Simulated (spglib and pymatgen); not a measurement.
**AlOs structure problem**

AlOs: cubic, a = 2.9979 Å, b = 2.9979 Å, c = 2.9979 Å, α = 90.00°, β = 90.00°, γ = 90.00°.

Problem. Give the spacings of the planes (232) and (1 2 -1) and the angle between them.

Solution. d(232) = 0.727 Å, d(1 2 -1) = 1.224 Å, angle between normals 53.6°; both lie in the zone [-7 4 1].

Problem. Compute d for (-2 2 3) and (211) and their interplanar angle.

Solution. d(-2 2 3) = 0.727 Å, d(211) = 1.224 Å, angle between normals 84.3°; both lie in the zone [-1 8 -6].

Problem. Give the spacings of the planes (001) and (0 3 -1) and the angle between them.

Solution. d(001) = 2.998 Å, d(0 3 -1) = 0.948 Å, angle between normals 108.4°; both lie in the zone [-1 0 0].

Structure: Materials Project mp-875, relaxed with DFT. (spglib and pymatgen; tolerance 0.01 Å.)
